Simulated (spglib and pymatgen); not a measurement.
Total pair distribution g(r) of the ideal crystal, all pairs weighted alike, broadened by a Gaussian of σ = 0.08 Å:

(r (Å), g(r)): (2.4, 0.00); (2.5, 0.09); (2.6, 1.12); (2.7, 3.26); (2.8, 2.43); (2.9, 1.82); (3.0, 3.27); (3.1, 2.74); (3.2, 2.77); (3.3, 1.71); (3.4, 0.42); (3.5, 0.52); (3.6, 0.33); (3.7, 0.04); (3.8, 0.00); (3.9, 0.00); (4.0, 0.00); (4.1, 0.01); (4.2, 0.16); (4.3, 0.72); (4.4, 1.23); (4.5, 1.83); (4.6, 2.00); (4.7, 1.56); (4.8, 0.69); (4.9, 0.08); (5.0, 0.00); (5.1, 0.05); (5.2, 0.66); (5.3, 2.43); (5.4, 4.15); (5.5, 4.12); (5.6, 1.53); (5.7, 0.71); (5.8, 0.73); (5.9, 0.20); (6.0, 0.01)

**Question.** To which candidate does the pair distribution belong?
A) BaSn3Au, I4mm (No. 107), a = b = 5.0704 Å, c = 11.2106 Å, α = β = γ = 90.00°
B) LiSnAu, P6₃/mmc (No. 194), a = b = 4.7014 Å, c = 6.0564 Å, α = β = 90.00°, γ = 120.00°
C) Li2Sn2Au, I4₁/amd, origin choice 1 (No. 141), a = b = 4.5683 Å, c = 19.9009 Å, α = β = γ = 90.00°
D) Li2SnF6, P-31m (No. 162), a = b = 4.9095 Å, c = 4.5380 Å, α = β = 90.00°, γ = 120.00°

**Answer.** C, Li2Sn2Au, I4₁/amd, origin choice 1 (No. 141), a = b = 4.5683 Å, c = 19.9009 Å, α = β = γ = 90.00°

Other candidates: BaSn3Au, DFT-relaxed, Materials Project mp-1068048; Li2SnF6, DFT-relaxed, Materials Project mp-1205739; LiSnAu, DFT-relaxed, Materials Project mp-11977.

Structure: Materials Project mp-31496, relaxed with DFT. Analysis: spglib and pymatgen, 0.01 Å.
